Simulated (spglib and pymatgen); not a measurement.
Space group P4/mbm (No. 127); a = b = 7.928 Å, c = 3.908 Å, α = β = γ = 90.00°

| atom | site | symmetry | x | y | z |
|---|---|---|---|---|---|
| La | 4h | m.2m | 0.3279 | 0.1721 | 0.5000 |
| Mg | 2a | 4/m.. | 0.0000 | 0.0000 | 0.0000 |
| Cu | 4g | m.2m | 0.1204 | 0.3796 | 0.0000 |

The cell is strained by -3 % along [010]; perpendicular directions and fractional coordinates are kept.

Task: Give the symmetry of the changed crystal and its independent sites.

Result: Orthorhombic, point group mmm (order 8, from 16), Pearson symbol oP10. (No energy is implied.) Sites in one of the equivalent settings:

Space group Pbam (No. 55); a = 7.691 Å, b = 7.928 Å, c = 3.908 Å, α = 90.00°, β = 90.00°, γ = 90.00°

```
atom  site  symmetry       x       y       z
----  ----  --------  ------  ------  ------
La      4h       ..m  0.1721  0.3279  0.5000
Mg      2a     ..2/m  0.0000  0.0000  0.0000
Cu      4g       ..m  0.3796  0.1204  0.0000
```

The structure is the DFT-relaxed one (GGA, GGA+U or r2SCAN) of Materials Project entry mp-11086. (spglib and pymatgen; tolerance 0.01 Å.)
